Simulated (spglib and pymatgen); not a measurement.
**TmAgSn in P-62m**

Space group P-62m (No. 189); a = b = 7.3044 Å, c = 4.4440 Å, α = β = 90.00°, γ = 120.00°

```json
[
 {"atom": "Tm", "site": "3f", "symmetry": "m2m", "x": "0.0000", "y": "0.4303", "z": "0.0000"},
 {"atom": "Ag", "site": "3g", "symmetry": "m2m", "x": "0.2463", "y": "0.2463", "z": "0.5000"},
 {"atom": "Sn", "site": "2d", "symmetry": "-6..", "x": "0.3333", "y": "0.6667", "z": "0.5000"},
 {"atom": "Sn", "site": "1a", "symmetry": "-62m", "x": "0.0000", "y": "0.0000", "z": "0.0000"}
]
```

### Question
List all atoms of the conventional cell.

### Answer
9 atoms, in fractional coordinates:

```json
[
 {"atom": "Tm", "x": "0.0000", "y": "0.4303", "z": "0.0000"},
 {"atom": "Tm", "x": "0.4303", "y": "0.0000", "z": "0.0000"},
 {"atom": "Tm", "x": "0.5697", "y": "0.5697", "z": "0.0000"},
 {"atom": "Ag", "x": "0.0000", "y": "0.7537", "z": "0.5000"},
 {"atom": "Ag", "x": "0.2463", "y": "0.2463", "z": "0.5000"},
 {"atom": "Ag", "x": "0.7537", "y": "0.0000", "z": "0.5000"},
 {"atom": "Sn", "x": "0.3333", "y": "0.6667", "z": "0.5000"},
 {"atom": "Sn", "x": "0.6667", "y": "0.3333", "z": "0.5000"},
 {"atom": "Sn", "x": "0.0000", "y": "0.0000", "z": "0.0000"}
]
```

The structure is the DFT-relaxed one (GGA, GGA+U or r2SCAN) of Materials Project entry mp-2990. Worked out with spglib and pymatgen to 0.01 Å.
